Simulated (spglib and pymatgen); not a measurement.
Simulated powder pattern, Cu Kα, λ = 1.54184 Å (kinematic, ideal powder, no thermal factors, no anomalous dispersion; the 14 strongest lines at most, above 1 %, up to 2θ = 90°):

| 2θ (°) | I/Imax (%) |
|---|---|
| 27.28 | 86 |
| 27.49 | 80 |
| 31.53 | 100 |
| 31.64 | 95 |
| 32.00 | 94 |
| 39.13 | 39 |
| 45.28 | 55 |
| 45.62 | 54 |
| 53.48 | 44 |
| 53.74 | 45 |
| 53.84 | 44 |
| 53.86 | 46 |
| 54.08 | 44 |
| 54.44 | 43 |

Problem. Pick the candidate that matches the pattern.
A. NiRuS4, P2₁/c (No. 14), a = 5.5947 Å, b = 5.6556 Å, c = 5.6749 Å, α = γ = 90.00°, β = 90.64°
B. Ru2SeS3, P2₁ (No. 4), a = 5.7467 Å, b = 5.7485 Å, c = 5.7497 Å, α = γ = 90.00°, β = 90.79°
C. CoNiS4, P2₁/c (No. 14), a = 5.5854 Å, b = 5.5669 Å, c = 5.5592 Å, α = γ = 90.00°, β = 90.36°
D. RuSeS, P2₁3 (No. 198), a = b = c = 5.8363 Å, α = β = γ = 90.00°

Solution. A, NiRuS4, P2₁/c (No. 14), a = 5.5947 Å, b = 5.6556 Å, c = 5.6749 Å, α = γ = 90.00°, β = 90.64°

Other candidates: Ru2SeS3, DFT-relaxed, Materials Project mp-1219515; RuSeS, DFT-relaxed, Materials Project mp-1219501; CoNiS4, DFT-relaxed, Materials Project mp-1226064.

Structure: Materials Project mp-1220049, relaxed with DFT. By spglib and pymatgen, symprec 0.01 Å.
